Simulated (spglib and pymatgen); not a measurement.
# Eu2Zn3Ge: one structure

Space group Pmc2₁ (No. 26); a = 4.553 Å, b = 7.752 Å, c = 7.490 Å, α = 90.00°, β = 90.00°, γ = 90.00°

| atom | site | symmetry | x | y | z |
|---|---|---|---|---|---|
| Eu | 2a | m.. | 0.0000 | 0.5497 | 0.2490 |
| Eu | 2b | m.. | 0.5000 | 0.0407 | 0.7529 |
| Zn | 2a | m.. | 0.0000 | 0.1612 | 0.0608 |
| Zn | 2a | m.. | 0.0000 | 0.1627 | 0.4445 |
| Zn | 2b | m.. | 0.5000 | 0.3328 | 0.4357 |
| Ge | 2b | m.. | 0.5000 | 0.3405 | 0.0572 |

Task: Which reflections appear in the electron diffraction pattern down [110]?

Result: one of each Friedel pair, out to 0.84 1/Å (kinematic intensities, thin crystal, no double diffraction; above 0.5 % of the strongest):

```json
[
 {"hkl": "1 -1 0", "g (1/Å)": "0.255", "d (Å)": "3.926", "I (%)": "17"},
 {"hkl": "002", "g (1/Å)": "0.267", "d (Å)": "3.745", "I (%)": "5.3"},
 {"hkl": "1 -1 2", "g (1/Å)": "0.369", "d (Å)": "2.710", "I (%)": "100"},
 {"hkl": "1 -1 -2", "g (1/Å)": "0.369", "d (Å)": "2.710", "I (%)": "100"},
 {"hkl": "2 -2 0", "g (1/Å)": "0.509", "d (Å)": "1.963", "I (%)": "4.2"},
 {"hkl": "004", "g (1/Å)": "0.534", "d (Å)": "1.873", "I (%)": "34"},
 {"hkl": "2 -2 2", "g (1/Å)": "0.575", "d (Å)": "1.739", "I (%)": "37"},
 {"hkl": "2 -2 -2", "g (1/Å)": "0.575", "d (Å)": "1.739", "I (%)": "37"},
 {"hkl": "1 -1 4", "g (1/Å)": "0.592", "d (Å)": "1.690", "I (%)": "20"},
 {"hkl": "1 -1 -4", "g (1/Å)": "0.592", "d (Å)": "1.690", "I (%)": "20"},
 {"hkl": "2 -2 4", "g (1/Å)": "0.738", "d (Å)": "1.355", "I (%)": "10"},
 {"hkl": "2 -2 -4", "g (1/Å)": "0.738", "d (Å)": "1.355", "I (%)": "10"},
 {"hkl": "3 -3 0", "g (1/Å)": "0.764", "d (Å)": "1.309", "I (%)": "44"},
 {"hkl": "006", "g (1/Å)": "0.801", "d (Å)": "1.248", "I (%)": "36"},
 {"hkl": "1 -1 6", "g (1/Å)": "0.841", "d (Å)": "1.190", "I (%)": "4.5"},
 {"hkl": "1 -1 -6", "g (1/Å)": "0.841", "d (Å)": "1.190", "I (%)": "4.5"}
]
```

Structure: Materials Project mp-1103795, relaxed with DFT. Analysis: spglib and pymatgen, 0.01 Å.
